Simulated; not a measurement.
Band structure of YMg6Cu (Amm2, 8 atoms in the cell).

```xyz
8
Lattice="4.9658 0.0000 0.0000 0.0000 3.1879 5.6309 0.0000 -3.1879 5.6309" Properties=species:S:1:pos:R:3 pbc="T T T"
Y      0.0000     0.0000     9.2394
Mg     0.0000     1.5332     6.5126
Mg     0.0000    -1.5332     6.5126
Mg     0.0000     0.0000     3.7950
Mg     2.4829     1.5389     4.7759
Mg     2.4829    -1.5389     4.7759
Mg     2.4829     0.0000     1.9082
Cu     2.4829     0.0000     7.5275
```

Computed with PBEsol, PAW files made with PBE (plane waves).

Settings: basis.ecutwfc = 420 eV; kpoints.mp_grid.grid = 4 3 3; hamiltonian.xc = pbesol; hamiltonian.pseudopotentials = {kind: paw} (the program's default PAW files); scf.occupations.method = gaussian; scf.occupations.width = 0.2 eV; kpoints.band_path.npoints = 8.

The starting cell comes from a database of computed structures (which also holds hypothetical and non-ambient phases and stackings), without a prior relaxation at this level. Spin polarisation is off.

Levels in eV from the Fermi level, bands 42 to 49:
| point | 42 | 43 | 44 | 45 | 46 | 47 | 48 | 49 |
|---|---|---|---|---|---|---|---|---|
| Γ | -1.83 | -1.43 | -1.32 | -0.94 | -0.10 | 0.78 | 0.91 | 2.05 |
| X | -0.79 | -0.61 | -0.46 | -0.19 | 0.61 | 1.03 | 1.23 | 1.30 |
| S | -0.61 | -0.46 | -0.08 | 0.41 | 0.55 | 0.62 | 1.16 | 1.67 |
| R | -1.94 | -1.48 | -1.44 | -1.33 | 0.34 | 1.43 | 1.46 | 2.07 |
| A | -2.52 | -2.41 | -0.18 | 0.32 | 0.40 | 0.52 | 0.78 | 2.04 |
| Z | -1.21 | -1.09 | -1.03 | -1.00 | -0.51 | -0.46 | -0.05 | 0.17 |
| Y | -0.73 | -0.41 | -0.20 | 0.33 | 0.52 | 0.75 | 0.99 | 1.77 |
| X1 | -0.79 | -0.61 | -0.46 | -0.19 | 0.61 | 1.03 | 1.23 | 1.30 |
| A1 | -2.52 | -2.41 | -0.18 | 0.32 | 0.40 | 0.52 | 0.78 | 2.04 |
| T | -2.09 | -1.50 | -1.45 | -1.06 | 0.52 | 1.41 | 1.77 | 2.04 |

Bands cross the Fermi level along this path, so the cell is metallic at this level.

Keys are those of the program.
